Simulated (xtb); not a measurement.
xtb input:

```bash
xtb mol.xyz --gfn 2 --sp --chrg -1 --uhf 0
```
mol.xyz:
```
4

O     -0.85177096    -0.26286977    -1.11410600
O     -0.78317183    -0.24781217     0.26778959
N      0.38790164     0.11808364     0.85166684
O      1.29552886     0.40735875     0.10110793
```

### Question
Which total energy does the run end on?

### Answer
-15.14525 Eh (GFN2-xTB).

It need not be the lowest isomer of its formula. Whether it binds its extra electron was not tested at this geometry.
